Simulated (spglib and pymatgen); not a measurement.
# VI₂: one structure

```
CELL_PARAMETERS angstrom
      4.11637     0.00000     0.00000
     -2.05819     3.56488     0.00000
      0.00000     0.00000     7.11924
ATOMIC_POSITIONS crystal
  V  0.00000 0.00000 0.00000
  I  0.66667 0.33333 0.77684
  I  0.33333 0.66667 0.22316
```

Q: Write the same structure as an XYZ file.

A: 
```xyz
3
Lattice="4.1164 0.0000 0.0000 -2.0582 3.5649 0.0000 0.0000 0.0000 7.1192" Properties=species:S:1:pos:R:3 pbc="T T T"
V      0.0000     0.0000     0.0000
I      2.0582     1.1883     5.5305
I      0.0000     2.3766     1.5887
```

The structure is the DFT-relaxed one (GGA, GGA+U or r2SCAN) of Materials Project entry mp-1018138. (spglib and pymatgen; tolerance 0.01 Å.)
